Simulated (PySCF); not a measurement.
[Sc(N(CH3)2)3], neutral singlet in the gas phase. 

Cartesian coordinates (Å):
```xyz
28

Sc    -0.0300     0.3509     0.1752
N     -1.9045     0.4408    -0.5507
C     -2.2589     1.1395    -1.7648
C     -3.0460    -0.1821     0.0787
H     -2.7236     0.4642    -2.5290
H     -2.9959     1.9670    -1.5945
H     -1.3633     1.5938    -2.2425
H     -3.8442     0.5570     0.3483
H     -3.5415    -0.9480    -0.5732
H     -2.7545    -0.6955     1.0209
N      1.3455     1.6878    -0.4329
C      2.7713     1.4966    -0.3004
C      1.0148     2.9504    -1.0529
H      3.3019     1.5244    -1.2872
H      3.2608     2.2794     0.3357
H      3.0033     0.5111     0.1594
H      1.4089     3.8277    -0.4775
H      1.4281     3.0503    -2.0903
H     -0.0865     3.0852    -1.1264
N      0.4677    -1.0713     1.5085
C     -0.3060    -2.2714     1.7299
C      1.6383    -1.0085     2.3531
H      0.2844    -3.2045     1.5386
H     -0.6887    -2.3576     2.7801
H     -1.1900    -2.3091     1.0564
H      1.3829    -1.0347     3.4440
H      2.3477    -1.8595     2.1813
H      2.2078    -0.0692     2.1808
```
Charge 0, spin multiplicity 1.

All levels are single points at this geometry (PBE-D3(BJ)/def2-SVP); Pople sets use spherical d functions. Orbital energies aren't observables, and empty levels follow the basis.

B3LYP/6-311+G** (LANL2DZ on Sc) in PySCF gives gap (eV) = 3.91.

Estimate the gap (eV) from each of these levels: PBE-D3(BJ)/def2-TZVP in PySCF; TPSSh-D3(BJ)/def2-TZVP in PySCF; B3LYP/3-21G in PySCF; PBE/6-31G* (LANL2DZ on Sc) in PySCF; HF/3-21G in PySCF.


```json
[
 {"level": "PBE-D3(BJ)/def2-TZVP in PySCF", "gap (eV)": "2.49"},
 {"level": "TPSSh-D3(BJ)/def2-TZVP in PySCF", "gap (eV)": "3.57"},
 {"level": "B3LYP/3-21G in PySCF", "gap (eV)": "3.89"},
 {"level": "PBE/6-31G* (LANL2DZ on Sc) in PySCF", "gap (eV)": "2.37"},
 {"level": "HF/3-21G in PySCF", "gap (eV)": "10.01"}
]
```
